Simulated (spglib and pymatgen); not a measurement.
Hg$_{4}$OF$_{6}$: one structure

An unreduced description of a crystal follows.

```
Hg4OF6
1.0
   -7.68851     4.92008     3.74992
    5.44724     8.13824    -1.21614
   -0.43200     7.37279    -2.47178
F Hg O
12 8 2
Direct
  0.87446   0.75990   0.63307
  0.95072   0.33616   0.51868
  0.87446   0.75990   0.24746
  0.15865   0.37409   0.68398
  0.66653   0.38197   0.42216
  0.33633   0.72177   0.74746
  0.28562   0.00106   0.80307
  0.95072   0.33616   0.13307
  0.53956   0.75500   0.30307
  0.48885   0.37429   0.01868
  0.28562   0.00106   0.18398
  0.53956   0.75500   0.92216
  0.04821   0.65840   0.45489
  0.74592   0.88130   0.38313
  0.59478   0.20497   0.36175
  0.59478   0.20497   0.90832
  0.07926   0.71463   0.88313
  0.23040   0.34059   0.95489
  0.23040   0.34059   0.40832
  0.77697   0.88716   0.86175
  0.74592   0.23053   0.03390
  0.07926   0.06386   0.53390
```

**Question.** Reduce this cell to its standard setting and name the space group.

**Answer.** Hexagonal, point group 6mm, Pearson symbol hP22; the primitive cell holds 22 atoms. Sites, in one of the equivalent choices of origin:

Space group P6₃mc (No. 186); a = b = 7.7881 Å, c = 6.0604 Å, α = β = 90.00°, γ = 120.00°

```
atom  site  symmetry       x       y       z
----  ----  --------  ------  ------  ------
Hg      6c       .m.  0.3644  0.1822  0.0011
Hg      2b       3m.  0.6667  0.3333  0.4759
O       2b       3m.  0.6667  0.3333  0.1267
F       6c       .m.  0.0763  0.5381  0.2258
F       6c       .m.  0.2539  0.1270  0.3958
```

Coordinates from mp-31132 of the Materials Project (computed, not measured). By spglib and pymatgen, symprec 0.01 Å.
